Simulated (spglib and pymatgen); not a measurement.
An unreduced description of a crystal follows.

```yaml
crystal:
  lattice:
    - [2.47300, -4.28335, 0.00000]
    - [-2.47300, 4.28335, -7.62463]
    - [4.94599, 0.00000, 7.62463]
  atoms:
    - { symbol: Cd, position: [0.29990, 0.24056, 0.88953] }
    - { symbol: Cd, position: [0.13323, 0.40722, 0.55619] }
    - { symbol: Nd, position: [0.21656, 0.82389, 0.22286] }
    - { symbol: Nd, position: [0.71656, 0.32389, 0.22286] }
    - { symbol: Tl, position: [0.79990, 0.74056, 0.88953] }
    - { symbol: Tl, position: [0.63323, 0.90722, 0.55619] }
```

Q: Determine the space group and list the independent atoms.

A: Hexagonal, point group 6/mmm, Pearson symbol hP6; the primitive cell holds 6 atoms. Sites, in one of the equivalent choices of origin:

Space group P6₃/mmc (No. 194); a = b = 4.9460 Å, c = 7.6246 Å, α = β = 90.00°, γ = 120.00°

```tsv
atom	site	symmetry	x	y	z
Nd	2a	-3m.	0.0000	0.0000	0.0000
Tl	2d	-6m2	0.6667	0.3333	0.2500
Cd	2c	-6m2	0.3333	0.6667	0.2500
```

Structure: Materials Project mp-1018819, relaxed with DFT. By spglib and pymatgen, symprec 0.01 Å.
